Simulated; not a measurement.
Potential energy curve for NH, triplet.

Computed with: UHF/cc-pVTZ; UMP2 = unnamed code with MP2 on UHF/cc-pVTZ, frozen core; UCCSD = unnamed code with CCSD on UHF/cc-pVTZ, frozen core; UCCSD(T) = CCSD(T) on UHF/cc-pVTZ, frozen core; CASSCF(6,5)/cc-pVTZ; MRCISD+Q = unnamed code with FIC MRCISD+Q on CASSCF(6,5)/cc-pVTZ, frozen core; NEVPT2 = SC NEVPT2 on CASSCF(6,5)/cc-pVTZ, frozen core; NEVPT4(SD) = FIC NEVPT4(SD) on CASSCF(6,5)/cc-pVTZ, frozen core; UCCSDT = CCSDT on UHF/cc-pVTZ, frozen core; UCCSDT(Q) = unnamed code with CCSDT(Q) on UHF/cc-pVTZ, frozen core; UKS-B3LYP = unrestricted B3LYP/cc-pVTZ; UKS-CAM-B3LYP = unrestricted CAM-B3LYP/cc-pVTZ; UKS-PBE = unrestricted PBE/cc-pVTZ; FCI = full CI/cc-pVTZ, frozen core.

All curves are set to zero at 1.04 Å and compared with full CI in the same basis at 1.04, 1.08, 1.10, 1.15, 1.20, 1.29, 1.43, 1.54, 1.73, 1.88, 2.09, 2.29, 2.56, 2.86, 3.14, 3.69, 4.19 Å.

Task: Order the methods by the spread of their error (largest minus smallest) over these points.

Result: UCCSDT(Q) has the smallest spread and UHF the largest. In order (kJ/mol): UCCSDT(Q) 0.40, UCCSDT 1.10, MRCISD+Q 3.24, NEVPT4(SD) 3.62, UCCSD(T) 8.80, NEVPT2 9.54, UCCSD 16.76, UKS-CAM-B3LYP 28.70, UKS-B3LYP 32.83, UKS-PBE 41.63, CASSCF(6,5) 63.07, UMP2 66.04, UHF 140.92.

Errors against full CI at some of the points (kJ/mol):

| method | 1.29 Å | 1.54 Å | 2.09 Å | 2.56 Å | 4.19 Å |
|---|---|---|---|---|---|
| UCCSDT(Q) | 0.0 | 0.0 | -0.1 | 0.1 | -0.3 |
| UCCSDT | 0.2 | 0.4 | 0.7 | 0.5 | -0.4 |
| MRCISD+Q | 0.6 | 0.7 | -1.0 | -2.1 | -2.5 |
| NEVPT4(SD) | 0.0 | -0.2 | -2.1 | -3.2 | -3.6 |
| UCCSD(T) | 0.7 | 3.0 | 8.1 | 2.6 | -0.7 |
| NEVPT2 | -1.9 | -3.0 | -6.6 | -8.6 | -9.5 |
| UCCSD | 3.0 | 8.3 | 8.2 | -0.8 | -4.7 |
| UKS-CAM-B3LYP | 3.8 | 15.9 | 24.0 | 24.6 | 28.7 |
| UKS-B3LYP | 0.6 | 8.7 | 23.4 | 27.5 | 32.5 |
| UKS-PBE | -7.2 | -4.5 | 21.3 | 29.4 | 34.4 |
| CASSCF(6,5) | -8.8 | -21.6 | -50.1 | -59.7 | -63.1 |
| UMP2 | 14.3 | 53.0 | 10.6 | -7.9 | -13.0 |
| UHF | 19.2 | 7.9 | -86.2 | -112.5 | -120.2 |

The unrestricted determinant behind UHF, UMP2, UCCSD, UCCSD(T), UCCSDT, UCCSDT(Q) is spin-contaminated at 1.43 to 4.19 Å (<S²> up to 3.0, against 2.00 for a pure triplet). The unrestricted determinant behind UKS-B3LYP, UKS-CAM-B3LYP, UKS-PBE is spin-contaminated at 1.73 to 4.19 Å (<S²> up to 3.0, against 2.00 for a pure triplet).
